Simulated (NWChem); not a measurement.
C3H6BN; SMILES CB1C=NC1

```xyz
11

C     -0.0438    -1.9339     0.1448
B     -0.0160    -0.4396    -0.3129
C     -1.0524     0.6911    -0.2255
N     -0.1340     1.3747     0.3949
C      1.0794     0.6971    -0.1529
H      0.7689    -2.5117    -0.3235
H     -1.0016    -2.4401    -0.0438
H      0.1430    -1.9685     1.2337
H     -2.1182     0.9446    -0.1681
H      1.4148     1.2161    -1.0593
H      1.9120     0.6087     0.5622
```
Atoms are numbered in this order, from 1.

All runs: NWChem. Medium grid unless said otherwise, to which SCAN and Minnesota functionals are sensitive. The geometry was optimised at PBE0/def2-SVP. Hybrids' shares of exact exchange are those that their runs print; pure functionals count as 0. The functionals differ in more than this share.

```
row               share of exact exchange  orbital gap (eV)
----------------  -----------------------  ----------------
PBE/def2-SVP                         0.00              3.34
BP86/def2-SVP                        0.00              3.37
TPSSh/def2-SVP                       0.10              4.56
B3LYP/def2-SVP                       0.20              5.37
r2SCAN0/def2-SVP                     0.25          withheld
```

Question: Fit a straight line of the last column on the one before it, predict the withheld value, and compare with the run.

Answer: 
1. Means of the 4 shown rows: x = 0.075, y = 4.160. Slope Σ(x − x̄)(y − ȳ)/Σ(x − x̄)² = 0.2820/0.02750 = 10.25; intercept 3.391.
2. The shown rows scatter about the line by 0.085 (root mean square); the largest residual is +0.14, at TPSSh/def2-SVP.
3. At x = 0.25 (r2SCAN0/def2-SVP; beyond the shown range) the line gives 5.95.
4. The run gives 6.11, +0.16 from the line, 1.9 times the scatter.
